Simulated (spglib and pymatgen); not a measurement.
Space group Cm (No. 8); a = 11.266 Å, b = 4.771 Å, c = 7.579 Å, α = 90.00°, β = 131.62°, γ = 90.00°

| atom | site | symmetry | x | y | z |
|---|---|---|---|---|---|
| Ca | 2a | m | 0.0410 | 0.5000 | 0.2910 |
| Ca | 2a | m | 0.4553 | 0.0000 | 0.7049 |
| In | 2a | m | 0.3577 | 0.5000 | 0.3186 |
| In | 2a | m | 0.3175 | 0.5000 | 0.8692 |
| In | 2a | m | 0.1591 | 0.0000 | 0.0964 |
| Cu | 2a | m | 0.1695 | 0.0000 | 0.7199 |

What layers does a cut along (010) meet, and what is the surface unit cell?

Surface mesh 7.579 Å × 8.423 Å, angle 90.7°, area 63.84 Å². The stacking repeats (up to a lateral shift) every 2.386 Å. Layers (atoms within 0.1 Å grouped), per mesh:

```tsv
layer	height (Å)	atoms	gap to next (Å)
1	0.00	Ca2 Cu In3	2.39
```

Coordinates from mp-1227717 of the Materials Project (computed, not measured). By spglib and pymatgen, symprec 0.01 Å.
